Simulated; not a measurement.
Input file for the program: R-wB97X-V/def2-TZVPP on C5H5NO (SMILES O=c1cccc[nH]1).

Input for the program:
```yaml
crystal:
  periodic: [false, false, false]
  atoms:
    - {symbol: O, position_ang: [2.63113869, 0.34730828, 0.09679451]}
    - {symbol: C, position_ang: [1.41531381, 0.23831751, 0.05271785]}
    - {symbol: C, position_ang: [0.44557887, 1.31217185, 0.03238763]}
    - {symbol: C, position_ang: [-0.89027718, 1.06500281, -0.01762298]}
    - {symbol: C, position_ang: [-1.39928499, -0.26189553, -0.05242200]}
    - {symbol: C, position_ang: [-0.50930680, -1.28614159, -0.03427054]}
    - {symbol: N, position_ang: [0.82522992, -1.03758120, 0.01571368]}
    - {symbol: H, position_ang: [0.84300503, 2.31640214, 0.05915224]}
    - {symbol: H, position_ang: [-1.58623810, 1.89513505, -0.03151391]}
    - {symbol: H, position_ang: [-2.45892389, -0.45993918, -0.09212007]}
    - {symbol: H, position_ang: [-0.80112404, -2.32668780, -0.05781606]}
    - {symbol: H, position_ang: [1.48478866, -1.80209234, 0.02909965]}
basis:
  gaussian:
    orbitals: def2-TZVPP
hamiltonian:
  xc: {name: wB97X-V}
scf: {lower_state_search: off}
```

Program output:

```
WARN dft: RAYON_NUM_THREADS=4 ignored (pool sized by the plan → 4); use --threads N
Functional definition: wB97X-V
these checks for a lower state are left out or cut short: stability, starts, cluster_reference, orbital_swaps, neighbouring_geometries, increment
integrals: 0.32 GiB planned
1501 factors; their error is unknown
integrals: 0.36 GiB planned
357 factors; integrals over basis functions are off by at most 8.3e-6 eV
mean field: 2.70 GiB planned
mean field evaluation 1: about -8798.1820 eV, gradient 5.6e1 eV
mean field evaluation 2: about -8799.4063 eV, gradient 5.4e1 eV
mean field evaluation 4: about -8804.1516 eV, gradient 3.2e0 eV
mean field evaluation 8: about -8804.1833 eV, gradient 1.0e-1 eV
mean field evaluation 16: about -8804.1815 eV, gradient 3.7e-4 eV
mean field -8804.18146002 eV, -323.5477009672 hartree, gradient 4.4e-6 eV, S^2 0.000000; 0 other end points of the search recorded, 0 dependent functions left out
reference -8804.18145812 eV, -323.5477008973 hartree; 25, 25 occupied and 262, 262 virtual orbitals, 1501 factors
Total energy: -8804.18145812 eV, -323.5477008973 hartree
Checks for a lower state left out: stability, starts, cluster_reference, orbital_swaps, neighbouring_geometries, increment
```

The calculation finished and met its thresholds.

Cost: roughly 19 core-seconds.
